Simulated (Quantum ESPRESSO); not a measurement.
K2LiInF6, space group I4/mmm (No. 139):

```
CELL_PARAMETERS angstrom
      0.00000     4.15674     4.28270
      4.15674     0.00000     4.28270
      4.15674     4.15674     0.00000
ATOMIC_POSITIONS crystal
  K  0.75000 0.75000 0.75000
  K  0.25000 0.25000 0.25000
  Li 0.50000 0.50000 0.50000
  In 0.00000 0.00000 0.00000
  F  0.74776 0.25224 0.25224
  F  0.25224 0.74776 0.74776
  F  0.25224 0.74776 0.25224
  F  0.74776 0.25224 0.74776
  F  0.24567 0.24567 0.75433
  F  0.75433 0.75433 0.24567
```
The cell was made here from a computed Materials Project entry: strained by +2 % along the cube axis and by -1 % across it, atoms relaxed (PBE without dispersion, pw.x of a modified build of Quantum ESPRESSO, symmetry kept). The parent is K2LiInF6 in Fm-3m; whether this form has been observed was not checked. Stability against distortions was not tested.

| site | Wyckoff letter | site symmetry |
|---|---|---|
| K | d | -4m2 |
| Li | b | 4/mmm |
| In | a | 4/mmm |
| F1 | h | m2m |
| F2 | e | 4mm |

Cores are frozen. Against all-electron runs on small test molecules, this scheme's |Vzz| missed by −17 % on In, −6 to +4 % (−29 % in KF) on F. Spin–orbit coupling is left out, a limit on In.

Problem. Where does symmetry force the field gradient to vanish or to be axial, and what does PBE PAW (JTH datasets; density from pw.x of Quantum ESPRESSO, gradients reconstructed from it by a script) give?

Solution. 
```tsv
site	by symmetry	Vzz (a.u.)	η_Q
K	axial, η = 0 (an axis of order 3 or more)	under 0.02	–
Li	axial, η = 0 (an axis of order 3 or more)	under 0.02	–
In	axial, η = 0 (an axis of order 3 or more)	0.036	0.00
F1	η is free	0.871	0.04
F2	axial, η = 0 (an axis of order 3 or more)	0.851	0.00
```
